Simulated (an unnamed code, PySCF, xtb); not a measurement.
Pair of molecules: CH4 (SMILES C) (first 5 atoms) with C3H8O (SMILES CC(C)O); geometry from B3LYP-D3(BJ)/def2-TZVP, rigid monomers moved along the line of their centres of mass till H3···O9 is 2.35 Å.
(charge 0, multiplicity 1):
```xyz
17

C     -0.02375     0.08597     0.25668
H      0.55077     0.99697     0.42466
H     -0.02841    -0.51653     1.16366
H     -1.04657     0.35040    -0.01039
H      0.42698    -0.47678    -0.56030
C      1.26044     0.73811     3.93208
C      0.00007    -0.07872     4.18255
C     -1.26564     0.67970     3.82965
O     -0.00686    -1.27330     3.39003
H      1.26562     1.64203     4.54476
H      1.32109     1.02861     2.88184
H      2.15640     0.16356     4.18194
H     -0.03867    -0.35648     5.24490
H     -2.14238     0.05348     3.99603
H     -1.24883     0.97584     2.77942
H     -1.35726     1.57721     4.44332
H      0.80623    -1.76052     3.56128
```

Interaction energies are E(AB) − E(A) − E(B) at the monomers' geometry in the complex; basis-set methods are counterpoise corrected. Rows marked so take none.

Rows in 3-21G carry no dispersion term and start afresh at each structure.

Run with the unnamed code; PySCF for 3-21G rows; xtb for the GFN methods. Values without a source in brackets are computed.

One of these levels gives -2.39 kcal/mol for the interaction energy. Which one is it?
A. GFN-FF
B. GFN2-xTB
C. HF/aug-cc-pVDZ
D. HF/3-21G (no counterpoise)

D, HF/3-21G (no counterpoise). The others give -0.96 (GFN-FF), -1.44 (GFN2-xTB), 1.88 (HF/aug-cc-pVDZ)
